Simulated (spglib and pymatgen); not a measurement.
```cif
data_Si20V24
_chemical_formula_sum 'V24 Si20'
_space_group_name_H-M_alt 'Ibam'
_space_group_IT_number 72
_space_group_name_Hall '-I 2 2c'
_cell_length_a 7.44750
_cell_length_b 15.83341
_cell_length_c 4.80214
_cell_angle_alpha 90.000
_cell_angle_beta 90.000
_cell_angle_gamma 90.000
loop_
_space_group_symop_operation_xyz
  'x, y, z'
  '-x, -y, -z'
  '-x, -y, z'
  'x, y, -z'
  'x, -y, -z+1/2'
  '-x, y, z+1/2'
  '-x, y, -z+1/2'
  'x, -y, z+1/2'
  'x+1/2, y+1/2, z+1/2'
  '-x+1/2, -y+1/2, -z+1/2'
  '-x+1/2, -y+1/2, z+1/2'
  'x+1/2, y+1/2, -z+1/2'
  'x+1/2, -y+1/2, -z'
  '-x+1/2, y+1/2, z'
  '-x+1/2, y+1/2, -z'
  'x+1/2, -y+1/2, z'
loop_
_atom_site_label
_atom_site_type_symbol
_atom_site_symmetry_multiplicity
_atom_site_Wyckoff_symbol
_atom_site_fract_x
_atom_site_fract_y
_atom_site_fract_z
_atom_site_occupancy
V1 V 8 g 0.00000 0.31035 0.25000 1
V2 V 8 j 0.11420 0.14339 0.00000 1
V3 V 8 j 0.24708 0.43464 0.00000 1
Si1 Si 4 a 0.00000 0.00000 0.25000 1
Si2 Si 8 j 0.29734 0.28573 0.00000 1
Si3 Si 8 j 0.41050 0.06335 0.00000 1
```

Do the factor-group analysis of the Γ-point phonons.

Point group mmm, 22 atoms in the primitive cell, 66 modes. Γ = 9Ag + 11B1g + 6B2g + 7B3g + 5Au + 7B1u + 10B2u + 11B3u. Acoustic: B1u + B2u + B3u. IR active: 6B1u + 9B2u + 10B3u. Raman active: 9Ag + 11B1g + 6B2g + 7B3g. Silent: 5Au. (Labels as in phonopy's character tables, standard setting.)

The structure is the DFT-relaxed one (GGA, GGA+U or r2SCAN) of Materials Project entry mp-976. By spglib and pymatgen, symprec 0.01 Å.
